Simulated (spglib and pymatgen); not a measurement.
Space group P-4m2 (No. 115); a = b = 3.8094 Å, c = 8.6061 Å, α = β = γ = 90.00°

```csv
atom,site,symmetry,x,y,z
Al,2g,2mm.,0.5000,0.0000,0.2475
Al,1b,-4m2,0.5000,0.5000,0.0000
Nb,2g,2mm.,0.0000,0.5000,0.2504
Ga,1d,-4m2,0.0000,0.0000,0.5000
Ga,1a,-4m2,0.0000,0.0000,0.0000
Ga,1c,-4m2,0.5000,0.5000,0.5000
```

Task: Describe the stacking of atomic layers parallel to (100) and the surface mesh of an ideal cut.

Result: Surface mesh 3.809 Å × 8.606 Å, angle 90.0°, area 32.78 Å². The stacking repeats (up to a lateral shift) every 3.809 Å. Layers (atoms within 0.1 Å grouped), per mesh:

```json
[
 {"layer": "1", "height (Å)": "0.00", "atoms": "Al2 Ga Nb", "gap to next (Å)": "1.90"},
 {"layer": "2", "height (Å)": "1.90", "atoms": "Al Ga2 Nb", "gap to next (Å)": "1.90"}
]
```

The structure is the DFT-relaxed one (GGA, GGA+U or r2SCAN) of Materials Project entry mp-1220675. Worked out with spglib and pymatgen to 0.01 Å.
